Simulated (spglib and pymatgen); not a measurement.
Simulated powder pattern, Fe Kα, λ = 1.93735 Å (kinematic, ideal powder, no thermal factors, no anomalous dispersion; the 14 strongest lines at most, above 1 %, up to 2θ = 90°):

| 2θ (°) | I/Imax (%) |
|---|---|
| 18.24 | 74 |
| 24.05 | 10 |
| 35.64 | 5.8 |
| 39.00 | 40 |
| 40.13 | 19 |
| 43.37 | 59 |
| 48.39 | 13 |
| 54.82 | 100 |
| 56.79 | 5.5 |
| 70.64 | 35 |
| 71.04 | 12 |
| 73.66 | 11 |
| 78.71 | 8.5 |
| 86.65 | 9.0 |

### Question
To which candidate does the pattern belong?
A) Nb3CrS6, P6₃22 (No. 182), a = b = 5.8043 Å, c = 12.2212 Å, α = β = 90.00°, γ = 120.00°
B) NdCrS3, Pnma (No. 62), a = 7.8150 Å, b = 3.7819 Å, c = 13.0541 Å, α = β = γ = 90.00°
C) TlCr3S5, C2/m (No. 12), a = 19.5170 Å, b = 3.5034 Å, c = 12.0933 Å, α = γ = 90.00°, β = 122.40°

### Answer
A, Nb3CrS6, P6₃22 (No. 182), a = b = 5.8043 Å, c = 12.2212 Å, α = β = 90.00°, γ = 120.00°

Other candidates: TlCr3S5, DFT-relaxed, Materials Project mp-542443; NdCrS3, DFT-relaxed, Materials Project mp-15931.

Coordinates from mp-1189260 of the Materials Project (computed, not measured). Worked out with spglib and pymatgen to 0.01 Å.
